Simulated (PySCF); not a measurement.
Gas-phase reaction: B(CH₃)₃ + 2 HCO + 5 C₂H₆ → HBO₂ + 5 C₃H₈

Energies from PySCF, thermal terms from the rigid-rotor harmonic-oscillator model, ideal gas at 1 bar. † marks an energy on the PBE0/def2-TZVP geometry and frequencies; other levels use their own. MP2 and CCSD(T) freeze the core. Open shells (unrestricted): HCO (multiplicity 2); the rest are closed-shell singlets. MP2 isn't extrapolated to the basis-set limit. CCSD(T) isn't extrapolated to the basis-set limit.

```csv
level,"ΔH°(298 K), kJ"
BLYP/def2-TZVP†,?
CCSD(T)/def2-SVP†,-617
MP2/def2-SVP†,?
MP2/def2-TZVPP†,-643
PBE0/def2-SVP†,?
PBE0/def2-TZVP,-599
r2SCAN/def2-TZVP†,-580
ωB97M-V/def2-TZVP†,-606
ωB97X-V/def2-TZVP†,?
```

### Question
Some entries are withheld; supply them.

### Answer

- BLYP/def2-TZVP†, ΔH°(298 K), kJ: -512
- MP2/def2-SVP†, ΔH°(298 K), kJ: -648
- PBE0/def2-SVP†, ΔH°(298 K), kJ: -626
- ωB97X-V/def2-TZVP†, ΔH°(298 K), kJ: -601
